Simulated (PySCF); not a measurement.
ethyl acetate (C4H8O2), singlet, at a GFN2-xTB geometry; PBE/STO-3G (PySCF).

The PySCF input:
```python
from pyscf import gto, scf, dft

mol = gto.M(
    atom='''
C     2.15141678   -0.65506723   -0.06480777
C     1.35685148    0.62716029   -0.26658127
O     0.02889544    0.35421882   -0.71735808
C    -0.88226257    0.04545836    0.21217527
C    -2.21334633   -0.25876379   -0.42439659
O    -0.65687015    0.01512663    1.39260035
H     1.69987838   -1.25011924    0.72520772
H     2.16632352   -1.23748223   -0.98299917
H     3.17123861   -0.41088774    0.21820892
H     1.30280230    1.18978452    0.67126083
H     1.79999291    1.24691162   -1.04878491
H    -3.01450680    0.02907698    0.24983640
H    -2.27598222   -1.33164331   -0.59766200
H    -2.30190509    0.25686981   -1.37534366
''',
    basis='sto-3g',
    verbose=4,
)

mf = dft.RKS(mol)
mf.xc = 'pbe'
mf.grids.prune = None
mf.kernel()
mf.analyze()
```

What the program printed (banner, timings and long lists left out):

```
PySCF version 2.14.0

[INPUT] verbose = 4
[INPUT] num. atoms = 14
[INPUT] num. electrons = 48
[INPUT] charge = 0
[INPUT] spin (= nelec alpha-beta = 2S) = 0
[INPUT] symmetry False subgroup None
[INPUT] Mole.unit = angstrom
[INPUT] Symbol           X                Y                Z      unit          X                Y                Z       unit  Magmom
[...]
nuclear repulsion = 248.004426725301
number of shells = 26
number of NR pGTOs = 114
number of NR cGTOs = 38
basis = sto-3g
ecp = {}

******** <class 'pyscf.dft.rks.RKS'> ********
method = RKS
initial guess = minao
damping factor = 0
level_shift factor = 0
DIIS = <class 'pyscf.scf.diis.CDIIS'>
diis_start_cycle = 1
diis_space = 8
diis_damp = 0
SCF conv_tol = 1e-09
SCF conv_tol_grad = None
SCF max_cycles = 50
direct_scf = True
direct_scf_tol = 1e-13
XC library pyscf.dft.libxc version 7.1.2
    S. Lehtola, C. Steigemann, M. J. T. Oliveira, and M. A. L. Marques,  SoftwareX 7, 1–5 (2018)
XC functionals = pbe
    J. P. Perdew, K. Burke, and M. Ernzerhof,  Phys. Rev. Lett. 77, 3865 (1996)
    J. P. Perdew, K. Burke, and M. Ernzerhof,  Phys. Rev. Lett. 78, 1396 (1997)
    J. P. Perdew, K. Burke, and M. Ernzerhof,  Phys. Rev. Lett. 77, 3865 (1996)
    J. P. Perdew, K. Burke, and M. Ernzerhof,  Phys. Rev. Lett. 78, 1396 (1997)
radial grids:
    Treutler-Ahlrichs [JCP 102, 346 (1995); DOI:10.1063/1.469408] (M4) radial grids

becke partition: Becke, JCP 88, 2547 (1988); DOI:10.1063/1.454033
pruning grids: None
grids dens level: 3
symmetrized grids: False
atomic radii adjust function: <function treutler_atomic_radii_adjust>
small_rho_cutoff = 0
Set gradient conv threshold to 3.16228e-05
Initial guess from minao.
tot grids = 256704
init E= -304.035730877505
[...]
cycle= 1 E= -303.153402722929  delta_E= 0.882  |g|= 0.763  |ddm|= 4.69
[...]
cycle= 2 E= -302.357709033381  delta_E= 0.796  |g|=  1.9  |ddm|= 2.96
[...]
cycle= 3 E= -303.194272707376  delta_E= -0.837  |g|= 0.729  |ddm|=  2.5
[...]
cycle= 4 E= -303.336189430113  delta_E= -0.142  |g|= 0.122  |ddm|= 0.973
[...]
cycle= 5 E= -303.340524450793  delta_E= -0.00434  |g|= 0.0317  |ddm|= 0.169
[...]
cycle= 6 E= -303.340806830773  delta_E= -0.000282  |g|= 0.00446  |ddm|= 0.0395
[...]
cycle= 7 E= -303.340811898301  delta_E= -5.07e-06  |g|= 0.00143  |ddm|= 0.00646
[...]
cycle= 8 E= -303.340812530343  delta_E= -6.32e-07  |g|= 0.000377  |ddm|= 0.00196
[...]
cycle= 9 E= -303.340812574542  delta_E= -4.42e-08  |g|= 0.000104  |ddm|= 0.000501
[...]
cycle= 10 E= -303.340812577504  delta_E= -2.96e-09  |g|= 6.72e-06  |ddm|= 0.000112
[...]
cycle= 11 E= -303.34081257752  delta_E= -1.52e-11  |g|= 8.81e-07  |ddm|= 1e-05
[...]
Extra cycle  E= -303.340812577517  delta_E= 2.73e-12  |g|= 2.34e-06  |ddm|= 4.25e-06
converged SCF energy = -303.340812577517
**** SCF Summaries ****
Total Energy =                        -303.340812577516886
Nuclear Repulsion Energy =             248.004426725300959
One-electron Energy =                 -906.122219437719195
Two-electron Energy =                  354.776980134901407
Two-electron Coulomb Energy =          396.390250249346934
DFT Exchange-Correlation Energy =      -41.613270114445548
HOMO-LUMO gap [eV] =                     5.105123031586235
**** MO energy ****
[...]
 ** Mulliken pop on meta-lowdin orthogonal AOs  **
 ** Mulliken pop  **
[...]
 ** Mulliken atomic charges  **
charge of    0C =     -0.16167
charge of    1C =     -0.00148
charge of    2O =     -0.08674
charge of    3C =      0.12240
charge of    4C =     -0.18503
charge of    5O =     -0.17546
charge of    6H =      0.06113
charge of    7H =      0.05730
charge of    8H =      0.06019
charge of    9H =      0.05673
charge of   10H =      0.05588
charge of   11H =      0.06638
charge of   12H =      0.06569
charge of   13H =      0.06467
Dipole moment(X, Y, Z, Debye):  0.69784,  0.05346, -1.07335
```
